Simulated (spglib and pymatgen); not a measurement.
A powder of HoH₃O₃ is hexagonal.

Simulated powder pattern, Cu Kα, λ = 1.54184 Å (kinematic, ideal powder, no thermal factors, no anomalous dispersion; the 18 strongest lines at most, above 1 %, up to 2θ = 90°):

```
2θ (°)  I/Imax (%)
------  ----------
16.19          100
28.23           75
30.15          100
32.71           18
41.77           70
43.74           14
49.97           26
51.18           65
51.87           10
54.70          8.7
58.39           12
60.10           20
67.11           22
70.13          6.9
74.89           15
80.37           12
81.31           19
81.86          9.2
```

### Question
Assign Miller indices and find the cell.

### Answer
Centring P, a = b = 6.3222 Å, c = 3.5255 Å, α = β = 90.00°, γ = 120.00°. Lines: 16.19° (1 0 -1 0), 28.23° (1 1 -2 0), 30.15° (1 0 -1 1), 32.71° (2 0 -2 0), 41.77° (2 0 -2 1), 43.74° (2 1 -3 0)+(1 2 -3 0), 49.97° (3 0 -3 0), 51.18° (2 1 -3 1)+(1 2 -3 1), 51.87° (0002), 54.70° (1 0 -1 2), 58.39° (2 2 -4 0), 60.10° (1 1 -2 2), 67.11° (1 3 -4 1)+(3 1 -4 1), 70.13° (2 1 -3 2)+(1 2 -3 2), 74.89° (3 0 -3 2), 80.37° (4 1 -5 0)+(1 4 -5 0), 81.31° (2 3 -5 1)+(3 2 -5 1), 81.86° (2 2 -4 2). The structure behind the pattern has space group P6₃/m (No. 176); the lines alone need not fix it.

The structure is the DFT-relaxed one (GGA, GGA+U or r2SCAN) of Materials Project entry mp-24075. Worked out with spglib and pymatgen to 0.01 Å.
